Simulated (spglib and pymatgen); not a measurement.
# K₂TeSe₃ structure problem

Data:

```
CELL_PARAMETERS angstrom
     10.27280     0.00000     0.00000
      0.00000     6.63403     0.00000
     -3.49675     0.00000    12.77112
ATOMIC_POSITIONS crystal
  K  0.50766 0.75170 0.12475
  K  0.49234 0.24830 0.87525
  K  0.49234 0.25170 0.37525
  K  0.50766 0.74830 0.62475
  K  0.16044 0.25606 0.04599
  K  0.83956 0.74394 0.95401
  K  0.83956 0.75606 0.45401
  K  0.16044 0.24394 0.54599
  Te 0.78811 0.28651 0.16556
  Te 0.21189 0.71349 0.83444
  Te 0.21189 0.78651 0.33444
  Te 0.78811 0.21349 0.66556
  Se 0.83810 0.84785 0.70278
  Se 0.16190 0.15215 0.29722
  Se 0.16190 0.34785 0.79722
  Se 0.83810 0.65215 0.20278
  Se 0.53587 0.25479 0.13393
  Se 0.46413 0.74521 0.86607
  Se 0.46413 0.75479 0.36607
  Se 0.53587 0.24521 0.63393
  Se 0.82219 0.25460 0.48583
  Se 0.17781 0.74540 0.51417
  Se 0.17781 0.75460 0.01417
  Se 0.82219 0.24540 0.98583
```

Find the space group, the conventional cell and the occupied Wyckoff positions.

Monoclinic, point group 2/m, Pearson symbol mP24; the primitive cell holds 24 atoms. Sites, in one of the equivalent choices of origin:

Space group P2₁/c (No. 14); a = 10.273 Å, b = 6.634 Å, c = 13.241 Å, α = 90.00°, β = 105.31°, γ = 90.00°

```csv
atom,site,symmetry,x,y,z
K,4e,1,0.4923,0.2517,0.3752
K,4e,1,0.1604,0.2561,0.0460
Te,4e,1,0.7881,0.2865,0.1656
Se,4e,1,0.1619,0.1522,0.2972
Se,4e,1,0.5359,0.2548,0.1339
Se,4e,1,0.1778,0.7546,0.0142
```

The structure is the DFT-relaxed one (GGA, GGA+U or r2SCAN) of Materials Project entry mp-28419. Analysis: spglib and pymatgen, 0.01 Å.
